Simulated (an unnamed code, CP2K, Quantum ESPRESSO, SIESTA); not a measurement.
**CaPbF6 (P1, 8 atoms in the cell) computed with different codes at matched settings**

Self-consistent single point.

```xyz
8
Lattice="0.0000 4.3170 4.3170 4.3170 0.0000 4.3170 4.3170 4.3170 0.0000" Properties=species:S:1:pos:R:3 pbc="T T T"
Ca     4.3174     4.3163     4.2932
Pb    -0.0146    -0.0193     0.0293
F      4.3122     4.3270     6.5480
F      4.3288     4.2928     2.0511
F      6.5653     4.2928     4.2906
F      2.0829     4.3457     4.3230
F      4.3134     6.5474     4.3320
F      4.3136     2.1162     4.3516
```

Shared settings, as the unnamed code writes them: kpoints.mp_grid.grid = 3 3 3; scf.occupations.method = fermi_dirac; scf.occupations.width = 0.0007 Ry. Potentials and cutoffs stand in the table.

```json
[
 {"code": "CP2K", "model": "LDA (Pade form), GPW, DZVP-MOLOPT-SR-GTH basis, GTH-PADE potentials (GTH_POTENTIALS)", "pressure (GPa)": "-3.95", "largest force (eV/Å)": "–", "gap on the mesh (eV)": "3.195", "cutoff": "grid 550 Ry"},
 {"code": "SIESTA", "model": "LDA PW92, numerical atomic orbitals TZP, PseudoDojo LDA standard norm-conserving potentials (rewritten from UPF to PSML)", "pressure (GPa)": "-3.71", "largest force (eV/Å)": "1.788", "gap on the mesh (eV)": "2.945", "cutoff": "grid 350 Ry"},
 {"code": "Quantum ESPRESSO", "model": "LDA (PZ), GBRV 1.5 ultrasoft (LDA) pseudopotentials", "pressure (GPa)": "-3.48", "largest force (eV/Å)": "1.519", "gap on the mesh (eV)": "3.372", "cutoff": "40 Ry"},
 {"code": "unnamed code", "model": "LDA (PW92), PAW files made with PBE", "pressure (GPa)": "-3.42", "largest force (eV/Å)": "1.536", "gap on the mesh (eV)": "3.391", "cutoff": "30.9 Ry"}
]
```

Size of the force on each atom (eV/Å): Sizes of forces hide their directions.

```json
[
 {"code": "SIESTA", "Ca1": "0.198", "Pb2": "1.788", "F3": "0.738", "F4": "0.505", "F5": "0.034", "F6": "0.604", "F7": "0.203", "F8": "1.106"},
 {"code": "Quantum ESPRESSO", "Ca1": "0.221", "Pb2": "1.519", "F3": "0.543", "F4": "0.517", "F5": "0.093", "F6": "0.405", "F7": "0.084", "F8": "0.777"},
 {"code": "unnamed code", "Ca1": "0.225", "Pb2": "1.536", "F3": "0.514", "F4": "0.560", "F5": "0.126", "F6": "0.373", "F7": "0.055", "F8": "0.747"}
]
```

A dash marks a value that a program does not give, or that is left out as unsure.

Gaps are read on the mesh.

On the unnamed code's run: spin-orbit coupling is off.

The spread over the programs that give each value: pressure within 0.53 GPa; largest force within 0.269 eV/Å; gap on the mesh within 0.446 eV.

CP2K and SIESTA use small atom-centred bases, whose incompleteness enters pressures, forces and empty levels differently from a plane-wave cutoff. The unnamed code's pressure is given at a fixed set of plane waves, as the other plane-wave codes print theirs; with its correction for the finite basis it is -3.02 GPa (the shift of 0.39 GPa shows how far the cutoff is from converged). The same LDA comes in different parametrisations, which differ slightly. In the gap, CP2K (by 0.187) and SIESTA (by 0.437) lie more than 0.12 eV from the median of the plane-wave programs. In the force vectors, SIESTA (by 0.345) lies more than 0.08 eV/Å from the median of the plane-wave programs.

The starting cell comes from a database of computed structures (which also holds hypothetical and non-ambient phases and stackings), without a prior relaxation at this level. Its atoms were displaced at random from the sites of space group no. 225.

Keys are those of the unnamed code.
